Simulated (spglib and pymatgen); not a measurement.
The cell below is in an arbitrary setting: basis, origin, orientation and order of atoms are not standard.

```
SmEuB12
1.0
    4.13113     4.13113     0.00000
    0.00000     4.13113     4.13113
    4.13113    -4.13113     0.00000
B Eu Sm
12 1 1
Cartesian
  4.03628   3.40665   3.44838
  5.27430  -0.72448   2.21036
  4.03628   2.16864   2.21036
  8.16741   2.16864   2.21036
  4.03628   4.64467   2.21036
  6.92939   3.40665   2.21036
  8.16741   3.40665   3.44838
  2.79826   3.40665   2.21036
  4.03628   3.40665   0.97234
  4.03628  -0.72448   0.97234
  5.27430   3.40665   2.21036
  4.03628   0.51354   2.21036
  1.97071   1.34109   0.14480
  6.10184   1.34109   0.14480
```

Q: Determine the space group and list the independent atoms.

A: Cubic, point group m-3m, Pearson symbol cF56; the primitive cell holds 14 atoms. Sites, in one of the equivalent choices of origin:

Space group Fm-3m (No. 225); a = 8.2623 Å, b = 8.2623 Å, c = 8.2623 Å, α = 90.00°, β = 90.00°, γ = 90.00°

```
atom  site  symmetry       x       y       z
----  ----  --------  ------  ------  ------
Sm      4b      m-3m  0.5000  0.5000  0.5000
Eu      4a      m-3m  0.0000  0.0000  0.0000
B      48g      2.mm  0.1002  0.2500  0.2500
```

The structure is the DFT-relaxed one (GGA, GGA+U or r2SCAN) of Materials Project entry mp-1219071. Worked out with spglib and pymatgen to 0.01 Å.
